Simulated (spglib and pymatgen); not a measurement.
Simulated powder pattern, Cu Kα1, λ = 1.54056 Å (kinematic, ideal powder, no thermal factors, no anomalous dispersion; the 14 strongest lines at most, above 1 %, up to 2θ = 90°):

```tsv
2θ (°)	I/Imax (%)
23.56	6.3
29.15	8.0
35.66	19
37.74	100
43.12	8.2
47.07	15
47.94	14
54.38	7.0
60.43	7.7
61.16	7.4
69.46	8.9
80.60	6.4
81.20	9.9
82.50	9.5
```

### Question
Which structure gives this pattern?
A) Ge2Mo, I4/mmm (No. 139), a = b = 3.3202 Å, c = 8.1864 Å, α = β = γ = 90.00°
B) Sc4C3, I-43d (No. 220), a = b = c = 7.2144 Å, α = β = γ = 90.00°
C) ScGe2, Cmcm (No. 63), a = 3.8579 Å, b = 15.0923 Å, c = 3.7918 Å, α = β = γ = 90.00°
D) ScF3, R32, hexagonal axes (No. 155), a = b = 5.7455 Å, c = 7.0684 Å, α = β = 90.00°, γ = 120.00°

### Answer
C, ScGe2, Cmcm (No. 63), a = 3.8579 Å, b = 15.0923 Å, c = 3.7918 Å, α = β = γ = 90.00°

Other candidates: Sc4C3, DFT-relaxed, Materials Project mp-15661; ScF3, DFT-relaxed, Materials Project mp-559092; Ge2Mo, DFT-relaxed, Materials Project mp-10201.

Coordinates from mp-10212 of the Materials Project (computed, not measured). (spglib and pymatgen; tolerance 0.01 Å.)
